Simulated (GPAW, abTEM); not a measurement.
# Does bonding show in the electron microscope? Janus SnTeSe monolayer

Question: image and diffraction simulations usually add up neutral spherical atoms. How large is the error for a Janus SnTeSe monolayer, in scanning-probe images and phase-contrast images?

The sheet lies in the middle of a cell with vacuum above and below. All numbers are calculated.

**1. Find the equilibrium geometry**

The density hangs on the geometry, so the atoms and the in-plane cell are relaxed first, with the symmetry held. The cutoff is set higher than for the density because stress converges slowly with plane waves.

Settings: GPAW 26.7.0, PBE, 750 eV, 7×7×1 k-points, Fermi–Dirac width 0.05 eV, BFGS to 0.02 eV/Å.

```text
cell
1.0
     3.870000000    0.000000000    0.000000000
    -1.935000000    3.351518313    0.000000000
     0.000000000   -0.000000000   12.400000000
Sn Se Te
1 1 1
Direct
0.000000000 0.000000000 0.500000000
0.666666667 0.333333333 0.629032258
0.333333333 0.666666667 0.370967742
```

```console
$ OMP_NUM_THREADS=1 mpirun -n 4 gpaw python run.py > gpaw.log
```

```text
BFGS:    0      -10.939165        2.321362
BFGS:    1      -11.103043        1.562229
BFGS:    2      -11.270112        0.454656
BFGS:    3      -11.288968        0.263531
...
BFGS:   10      -11.296266        0.076235
BFGS:   11      -11.296682        0.042449
BFGS:   12      -11.296839        0.010976
cell  3.9625 3.9625 12.4000  90.00 90.00 120.00
volume 168.615 A^3, largest force 0.010 eV/A, largest stress 0.03 GPa
```

After 12 steps the area has changed by +4.8 % and the energy by -0.358 eV; the largest stress left is 0.03 GPa (averaged over the vacuum too). It took 2.6 min on 4 cores of Arm Neoverse N1 (shared host), peak memory 1.4 GiB.

Shortest distances after relaxation: Se–Sn 2.770 Å, Sn–Te 2.961 Å, Te–Te 3.963 Å, Sn–Sn 3.963 Å.

**2. The all-electron density**

Fast electrons feel the potential of the nuclei and of all the electrons, so the PAW density is rebuilt with its core regions. Subtracting spherical free atoms from the same code cancels the cores and leaves the deformation density Δρ, the part due to bonding.

Settings: PBE, 600 eV, 8×8×1 k-points, Fermi–Dirac width 0.05 eV; primitive cell of 3 atoms.

```console
$ OMP_NUM_THREADS=1 mpirun -n 4 gpaw python run.py > gpaw.log
```

```text
|iter:   1|       0s |  -11.422430 | +0.11 |       |
|iter:   2|       0s |  -11.394879 | -1.87 | -1.29 |
|iter:   3|       1s |  -11.349323 | -1.98 | -1.33 |
...
|iter:   9|       7s |  -11.288281c| -6.08 | -3.69 |
|iter:  10|       7s |  -11.288280c| -6.91 | -4.40c|
|iter:  11|       8s |  -11.288280c| -7.68c| -4.92c|
```

```text
grid (48, 48, 144)  electrons 136.000  moved by bonding 0.550 e
deformation density beyond 0.5 A of the nuclei: max 0.091, min -0.071 e/A^3
atom        x       y       z   Voronoi charge  moment
Sn1    0.0000  0.0000  0.5085      0.209       0.00
Se2    0.6667  0.3333  0.6345     -0.139       0.00
Te3    0.3333  0.6667  0.3570     -0.070       0.00
mean inner potential of superposed free atoms 8.255 V
total magnetic moment 0.000 muB
```

Deformation density in a plane through the shortest contact of the Sn atom at the origin, in 0.01 e/Å³ (clipped at ±99); x from -1.6 to 4.4 Å, y from 2.4 down to -2.4 Å:

```text
  4   7   1  -5   .  -1  -1  -1   0   0   0   0   0   0   0   0
  1   3   2   1   3   3   1   0   0   0   0   0   0   0   0   0
  0   1   3   7   9   6   2   0   0   0   0   0   0   0   0   0
  0   0   0   3   4   2   0  -1   0   0  -1   0   0   0   0   0
  1   0  -3  -5  -3  -5  -4   0   2   1  -1   1   3   1   0   0
  4   1  -5   0   .   0  -5   2   6   3  -2   .   4   3   0   0
  7   4  -3   .   .   .  -3   4   9   3   .   .   .   1   0   0
  6   3  -4   0   .   0  -5   2   6   2  -5   .  -2  -1  -1   0
  3   1  -2  -4  -3  -4  -3   0   2   2   2   4   4   1   0   0
  1   1   1   3   4   2   0   0   0   2   6   9   7   2   0   0
  0   1   2   6   7   5   2   0   0   0   2   4   2   0  -1   0
  0   0   1   2   3   2   2   2   0  -3  -5  -3  -5  -4  -1   2
  0  -1  -1  -3  -4  -4   1   5   2  -4   0   .   1  -5   2   7
```

Atoms in or within 0.15 Å of the plane: Sn (0.0, 0.0), Se (2.8, 0.0) Å. Dots mark points within about 0.45 Å of a nucleus; large values next to them are atomic features.

Se gains most (-0.14 e) and Sn loses most (+0.21 e), as electronegativity suggests. Such charges fall far short of formal ones, since overlapping free atoms already put density on their neighbours. Along the shortest contact from the Sn atom at the map's origin, Sn–Se at 2.77 Å, Δρ is +0.08 e/Å³ at the midpoint and highest, +0.09, 1.61 Å from Sn (points within 0.5 Å of a nucleus left out): a modest build-up. At the midpoints of other shortest contacts it is +0.07 (Sn–Te, 2.96 Å) e/Å³. Point values carry grid noise of about 0.01 e/Å³. The printed inner potential is divided by a volume that includes the vacuum. The run needed 11 iterations, 16 s.

**3. Which functional?**

The same geometry is run with other functionals, to see whether the bonding signal is larger than the spread between approximations. Free atoms are LDA for LDA and PBE otherwise; meta-GGAs and hybrids keep PBE cores. Any other changed setting is in the row's label.

```
   run  q(Se) (e)  moved (e)     time
   PBE     -0.139      0.550     16 s
   LDA     -0.129      0.504     15 s
r2SCAN     -0.168      0.635  1.9 min
```

The charge moved by bonding spans 0.504 to 0.635 e. Times are from shared hosts.

**4. Scanning probe: integrated centre of mass and ABF**

The integrated centre-of-mass signal follows the projected potential of a thin sample, so it responds to any shift of charge; annular bright field is given beside it. The probe is focused on the sheet.

Settings: abTEM 1.0.9, 60 kV, 3×2×1 cells, grid 87×100, 12 slices, atoms at rest, semi-angle 25 mrad, ABF 12–25 mrad, Gaussian source blur σ = 0.25 Å; iCOM in arbitrary units. Columns, named by their atoms per repeat: Te (0.00, 2.29), Sn (0.00, 0.00), Se (1.98, 1.14), void (2.64, 0.00) Å; 'void' is a point in the widest open channel.

| column | iCOM − void, atoms | bonded | change (%) | ABF, atoms (%) | bonded (%) |
| --- | --- | --- | --- | --- | --- |
| Te | 0.0252 | 0.0252 | 0.0 | 69.55 | 69.55 |
| Sn | 0.0231 | 0.0235 | +1.7 | 69.95 | 69.92 |
| Se | 0.0152 | 0.0150 | -1.4 | 71.64 | 71.65 |

Against the void, Se changes by -1.4 % and Sn by +1.7 %. The order follows the charges (means per atom -0.14 and +0.21 e): this fits screening by gained electrons and unscreening by lost ones, though Voronoi charges are only a rough guide. At these points the largest ABF change is 0.028 % of the beam. Time: 9 s.

**5. Phase-contrast images through focus**

Defocus sets how strongly, and with which sign, the lens passes each spatial frequency; bonding changes the potential mostly at the lowest ones. Defocus counts from the exit plane, 6.1 Å below the sheet's middle.

Settings: abTEM 1.0.9, 60 kV, 2×2×1 cells, grid 100×172, 12 slices, atoms at rest, Cs 10 μm, focal spread 20 Å, aperture 35 mrad; positive defocus is underfocus. Intensity relative to vacuum, independent atoms / with bonding. Columns, named by their atoms per repeat: Te (0.00, 2.29), Sn (0.00, 0.00), Se (1.98, 1.14), void (2.64, 0.00) Å; 'void' is a point in the widest open channel.

| defocus (Å) | Te | Sn | Se | void |
| --- | --- | --- | --- | --- |
| -200 | 1.298 / 1.299 | 1.267 / 1.272 | 1.189 / 1.187 | 0.874 / 0.874 |
| -130 | 1.064 / 1.064 | 1.052 / 1.058 | 0.912 / 0.907 | 0.997 / 0.997 |
| 40 | 0.848 / 0.848 | 0.831 / 0.830 | 0.868 / 0.869 | 1.078 / 1.078 |
| 130 | 1.326 / 1.327 | 1.352 / 1.346 | 1.420 / 1.428 | 0.820 / 0.820 |
| 200 | 0.809 / 0.810 | 0.843 / 0.838 | 0.967 / 0.971 | 1.065 / 1.066 |

The largest change at any listed point, and its share of that image's contrast range (maximum minus minimum): 0.005 (1 %) at -200 Å, 0.006 (4 %) at -130 Å, 0.001 (0 %) at 40 Å, 0.008 (1 %) at 130 Å, 0.005 (2 %) at 200 Å.

**6. Answer**

Putting the DFT potential in place of independent atoms changes iCOM column contrast by -1.4 to +1.7 % and phase contrast by up to 4 % of its range. The shortest bond, Sn–Se, has Δρ = +0.08 e/Å³ at its midpoint. Limits: the bonding term is static and added to Lobato atoms; no inelastic scattering; no dipole correction for the polar sheet.

[Outputs are excerpts: Python notices, other lines and further rows are left out; steps that failed or that the build refused (PBEsol, TPSS) are not shown.]

[Logs are printed without paths, hosts, clocks, repeated set-up lines and the standing remarks that a program may print on its own settings, such as how far it seeks lower states.]
